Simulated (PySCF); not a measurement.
Gas-phase reaction: CHCl2 ⇌ HCl + CCl

Computed with PySCF and rigid-rotor harmonic-oscillator thermochemistry at 1 bar. † marks an energy on the PBE0/def2-TZVP geometry and frequencies; other levels use their own. CCSD(T) freezes the core. 6-31G* has spherical d functions here. Open shells (unrestricted): CHCl2 (multiplicity 2), CCl (multiplicity 2); the rest are closed-shell singlets. Spin-orbit splitting is ignored; it lowers the true energy and changes the entropy of CCl. CHCl2: computed as isolated molecules; such fragments, hydroxides, amides, oligomers or adducts are transient or little studied in the gas. CCSD(T) isn't extrapolated to the basis-set limit.

ωB97X-V/def2-TZVP† gives ΔH°(298 K) = 265 kJ.

Q: What do CCSD(T)/def2-SVP†, CCSD(T)/def2-TZVPP†, HF/6-31G* give?

A: CCSD(T)/def2-SVP†: 243 kJ; CCSD(T)/def2-TZVPP†: 240 kJ; HF/6-31G*: 229 kJ. For scale, ΔH°(298 K) is 265 kJ at this level, 258 kJ at ωB97M-V/def2-TZVP†, and runs from 208 to 329 kJ over the 20 levels computed.
